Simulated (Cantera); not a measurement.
Cantera with NASA thermochemical tables; ideal gases at 1 bar, condensed phases pure. Values are per mole of reaction as written; species without (g) are pure solids or liquids, kept so even where they would boil at 1 bar.

Task: Between 1875 and 2575 K, where is each reaction favourable under standard conditions?
- F2(g) + Na2O → O(g) + 2 NaF

Result: 
- F2(g) + Na2O → O(g) + 2 NaF: ΔG° is -483 kJ at 1875 K and -493 kJ at 2575 K; it stays negative (K > 1). ΔH° is -454 kJ and ΔS° 15 J/K at 2575 K.
